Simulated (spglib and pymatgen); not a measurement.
Space group P6₃/mmc (No. 194); a = b = 2.877 Å, c = 10.390 Å, α = β = 90.00°, γ = 120.00°

| atom | site | symmetry | x | y | z |
|---|---|---|---|---|---|
| Na | 2d | -6m2 | 0.6667 | 0.3333 | 0.2500 |
| Co | 2a | -3m. | 0.0000 | 0.0000 | 0.0000 |
| O | 4f | 3m. | 0.3333 | 0.6667 | 0.0952 |

Decompose the zone-centre vibrations into irreducible representations and say which are IR or Raman active.

Point group 6/mmm, 8 atoms in the primitive cell, 24 modes. Γ = A1g + 2B1g + E1g + 2E2g + 3A2u + 2B2u + 3E1u + 2E2u. Acoustic: A2u + E1u. IR active: 2A2u + 2E1u. Raman active: A1g + E1g + 2E2g. Silent: 2B1g + 2B2u + 2E2u. (Labels as in phonopy's character tables, standard setting.)

Structure: Materials Project mp-867515, relaxed with DFT. (spglib and pymatgen; tolerance 0.01 Å.)
